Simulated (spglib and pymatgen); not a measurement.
KTiI3 structure problem

An unreduced description of a crystal follows.

```
KTiI3
1.0
   -7.02904    12.17465     0.00000
    7.02904   -12.17465     6.96532
    7.02904    12.17465     6.96532
I K Ti
18 6 6
Direct
  0.13427   0.19760   0.60688
  0.80183   0.89559   0.07603
  0.67127   0.02956   0.44194
  0.49745   0.54251   0.76197
  0.65435   0.38923   0.41525
  0.01753   0.73414   0.57034
  0.26409   0.66664   0.30498
  0.96272   0.87096   0.43352
  0.22199   0.59938   0.87224
  0.07623   0.35121   0.12029
  0.40961   0.91457   0.05693
  0.81457   0.23622   0.73528
  0.68425   0.37043   0.10119
  0.23126   0.26790   0.20360
  0.18908   0.06078   0.74370
  0.41320   0.58680   0.38482
  0.25458   0.99788   0.97362
  0.07288   0.67922   0.79240
  0.70641   0.59148   0.26749
  0.56907   0.77526   0.58371
  0.55437   0.44924   0.90973
  0.51773   0.08658   0.27239
  0.69171   0.26546   0.59351
  0.74305   0.95414   0.90483
  0.22609   0.44939   0.25528
  0.72609   0.28272   0.92194
  0.25380   0.81043   0.92194
  0.07654   0.96651   0.58861
  0.57654   0.46651   0.58861
  0.75380   0.97710   0.25528
```

Question: Determine the space group and list the independent atoms.

Answer: Hexagonal, point group 6, Pearson symbol hP30; the primitive cell holds 30 atoms. Sites, in one of the equivalent choices of origin:

Space group P6₃ (No. 173); a = 14.058 Å, b = 14.058 Å, c = 6.965 Å, α = 90.00°, β = 90.00°, γ = 120.00°

| atom | site | symmetry | x | y | z |
|---|---|---|---|---|---|
| K | 6c | 1 | 0.3211 | 0.3162 | 0.4063 |
| Ti | 2a | 3.. | 0.0000 | 0.0000 | 0.1025 |
| Ti | 2b | 3.. | 0.6667 | 0.3333 | 0.2797 |
| Ti | 2b | 3.. | 0.3333 | 0.6667 | 0.2520 |
| I | 6c | 1 | 0.4874 | 0.2836 | 0.0190 |
| I | 6c | 1 | 0.1467 | 0.6150 | 0.0188 |
| I | 6c | 1 | 0.1734 | 0.0183 | 0.3518 |

Coordinates from mp-640578 of the Materials Project (computed, not measured). Analysis: spglib and pymatgen, 0.01 Å.
